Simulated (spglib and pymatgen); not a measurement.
This cell was written in a non-standard basis with a shifted origin.

```
CELL_PARAMETERS angstrom
      2.80869    -3.05155    -6.04288
     -2.45497    -4.29376     1.02722
     -4.29654     1.76551    -2.88855
ATOMIC_POSITIONS crystal
  H  0.55748 0.79831 0.28876
  H  0.49108 0.04981 0.71736
  H  0.05748 0.80131 0.26936
  H  0.30378 0.54981 0.05776
  H  0.80378 0.04981 0.50036
  H  0.55748 0.30131 0.28876
  H  0.05748 0.29831 0.26936
  H  0.99108 0.54981 0.84076
  Mg 0.59198 0.54981 0.96076
  Mg 0.09198 0.04981 0.59736
  Nd 0.31368 0.04981 0.07736
  Nd 0.81368 0.54981 0.48076
  Ni 0.71118 0.04981 0.77206
  Ni 0.69328 0.04981 0.22816
  Ni 0.93628 0.29381 0.00776
  Ni 0.19328 0.54981 0.32996
  Ni 0.93628 0.80581 0.00776
  Ni 0.43628 0.30581 0.55036
  Ni 0.21118 0.54981 0.78606
  Ni 0.43628 0.79381 0.55036
```

Task: What is the symmetry of this crystal? Give space group, standard cell and sites.

Result: Orthorhombic, point group mm2, Pearson symbol oP20; the primitive cell holds 20 atoms. Sites, in one of the equivalent choices of origin:

Space group Pmn2₁ (No. 31); a = 5.052 Å, b = 5.470 Å, c = 7.329 Å, α = β = γ = 90.00°

```
atom  site  symmetry       x       y       z
----  ----  --------  ------  ------  ------
Nd      2a       m..  0.0000  0.2983  0.0016
Mg      2a       m..  0.0000  0.8183  0.2233
Ni      2a       m..  0.0000  0.4491  0.6220
Ni      2a       m..  0.5000  0.0070  0.1041
Ni      4b         1  0.2440  0.2287  0.3790
H       4b         1  0.2485  0.4903  0.2578
H       2a       m..  0.5000  0.2787  0.0115
H       2a       m..  0.5000  0.0617  0.3242
```

Structure: Materials Project mp-1189636, relaxed with DFT. Worked out with spglib and pymatgen to 0.01 Å.
